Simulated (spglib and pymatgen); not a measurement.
```cif
data_Ca4Nb8O44P8
_chemical_formula_sum 'Ca4 Nb8 P8 O44'
_space_group_name_H-M_alt 'C2/c'
_space_group_IT_number 15
_space_group_name_Hall '-C 2yc'
_cell_length_a 15.02083
_cell_length_b 10.83557
_cell_length_c 5.24684
_cell_angle_alpha 90.000
_cell_angle_beta 93.781
_cell_angle_gamma 90.000
loop_
_atom_site_label
_atom_site_type_symbol
_atom_site_symmetry_multiplicity
_atom_site_Wyckoff_symbol
_atom_site_fract_x
_atom_site_fract_y
_atom_site_fract_z
_atom_site_occupancy
Ca1 Ca 4 e 0.00000 0.39500 0.25000 1
Nb1 Nb 8 f 0.12510 0.12060 0.23700 1
P1 P 8 f 0.35240 0.16660 0.25470 1
O1 O 8 f 0.15030 0.22510 0.55580 1
O2 O 8 f 0.38870 0.47350 0.07820 1
O3 O 8 f 0.11930 0.28740 0.00560 1
O4 O 4 e 0.00000 0.16980 0.25000 1
O5 O 8 f 0.25700 0.11460 0.21340 1
O6 O 8 f 0.08420 0.56960 0.13390 1
```

### Question
Decompose the zone-centre vibrations into irreducible representations and say which are IR or Raman active.

### Answer
Point group 2/m, 32 atoms in the primitive cell, 96 modes. Γ = 23Ag + 25Bg + 23Au + 25Bu. Acoustic: Au + 2Bu. IR active: 22Au + 23Bu. Raman active: 23Ag + 25Bg. Silent: none. (Labels as in phonopy's character tables, standard setting.)

### Question
Can this crystal be polar, piezoelectric or chiral, and how many independent tensor components has it?

### Answer
Point group: 2/m
Centre of inversion: yes
Chiral (Sohncke) group: no
Spontaneous polarisation: forbidden
Dielectric tensor: 4 independent; non-zero ε11, ε22, ε33, ε13
Piezoelectric tensor: all zero
Elastic tensor: 13 independent; non-zero C11, C12, C13, C15, C22, C23, C25, C33, C35, C44, C46, C55, C66

(Cartesian frame: b along y, a along x; Voigt indices.)

Structure: Materials Project mp-557786, relaxed with DFT. By spglib and pymatgen, symprec 0.01 Å.
